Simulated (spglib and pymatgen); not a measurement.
The cell below is in an arbitrary setting: basis, origin, orientation and order of atoms are not standard.

```
Sr2CaTlCu2O7
1.0
   -1.51991   -10.16159    -8.60796
    2.40870     7.01336    10.50584
   -4.54474     2.18736    -1.77968
Ca Cu O Sr Tl
1 2 7 2 1
Cartesian
 -1.22066  -2.69258  -1.31414
 -3.31445  -2.46550  -3.72513
 -3.67162  -0.73231  -0.68283
 -0.67536   3.42985   4.81823
 -1.36891   6.21301   5.99155
  0.90346   5.11933   6.88139
 -2.73308   3.48189   2.10000
 -1.82488  -0.34290  -0.90172
 -1.76597  -8.81501  -7.44652
 -4.09725   0.75078  -1.79156
 -3.99224  -7.94503  -8.72903
  1.55091   2.55987   6.10074
 -0.46071   2.38821   2.98984
```

Question: What is the symmetry of this crystal? Give space group, standard cell and sites.

Answer: Tetragonal, point group 4/mmm, Pearson symbol tP13; the primitive cell holds 13 atoms. Sites, in one of the equivalent choices of origin:

Space group P4/mmm (No. 123); a = 3.7820 Å, b = 3.7820 Å, c = 12.2906 Å, α = 90.00°, β = 90.00°, γ = 90.00°

| atom | site | symmetry | x | y | z |
|---|---|---|---|---|---|
| Sr | 2h | 4mm | 0.5000 | 0.5000 | 0.2091 |
| Ca | 1d | 4/mmm | 0.5000 | 0.5000 | 0.5000 |
| Tl | 1a | 4/mmm | 0.0000 | 0.0000 | 0.0000 |
| Cu | 2g | 4mm | 0.0000 | 0.0000 | 0.3568 |
| O | 4i | 2mm. | 0.0000 | 0.5000 | 0.3719 |
| O | 2g | 4mm | 0.0000 | 0.0000 | 0.1721 |
| O | 1c | 4/mmm | 0.5000 | 0.5000 | 0.0000 |

The structure is the DFT-relaxed one (GGA, GGA+U or r2SCAN) of Materials Project entry mp-20824. (spglib and pymatgen; tolerance 0.01 Å.)
